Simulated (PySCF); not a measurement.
Gas-phase reaction: 2 C3H8O (1-propanol) → C4H8 (trans-2-butene) + 2 CH3OH

Method: PySCF energies plus ideal-gas RRHO corrections (1 bar). 'Table' is the NASA 1993 thermochemical table (part measured, part estimated). S°(298 K) at PBE0/def2-TZVP differs from the NASA 1993 table for C3H8O (1-propanol) (-22 J/mol/K); whether the harmonic model or the table's entry is off was not settled. † marks an energy on the PBE0/def2-TZVP geometry and frequencies; other levels use their own. 6-31G* has spherical d functions here. All species are closed-shell singlets. B3LYP is the form with VWN-RPA correlation. No R ln 2 is added for the mirror-image form of C3H8O (1-propanol). The harmonic model lacks anharmonicity and excited electronic states, which grow with temperature; levels with a mode under 35 cm⁻¹ are left out. Internal rotation in C3H8O (1-propanol), C4H8 (trans-2-butene), CH3OH is treated as a harmonic vibration of one conformer, which makes the entropy rough. The table's entry may be an old estimate for C3H8O (1-propanol), C4H8 (trans-2-butene) (not checked at source).

ΔH° and ΔS° at 298 K: table 98 kJ, 131 J/K; B3LYP/6-31G* 96 kJ, 169 J/K; B3LYP/def2-TZVP† 74 kJ, 168 J/K; BLYP/def2-TZVP† 57 kJ, 168 J/K.

Q: With the heat capacities included, give log10 K at 500, 600, 1400, 1800, 2000 K for each.

A: 
| T (K) | table | B3LYP/6-31G* | B3LYP/def2-TZVP† | BLYP/def2-TZVP† |
|---|---|---|---|---|
| 500 | -3.4 | -1.3 | 1.0 | 2.8 |
| 600 | -1.7 | 0.4 | 2.3 | 3.8 |
| 1400 | 2.9 | 5.0 | 5.8 | 6.4 |
| 1800 | 3.6 | 5.7 | 6.3 | 6.8 |
| 2000 | 3.9 | 5.9 | 6.4 | 6.9 |
Ten kJ in ΔG° is worth 1.04 decades in K at 500 K and 0.26 at 2000 K. Holding ΔH° and ΔS° at their 298 K values would give 4.3 (table), 6.3 (B3LYP/6-31G*), 6.8 (B3LYP/def2-TZVP†) at 2000 K.
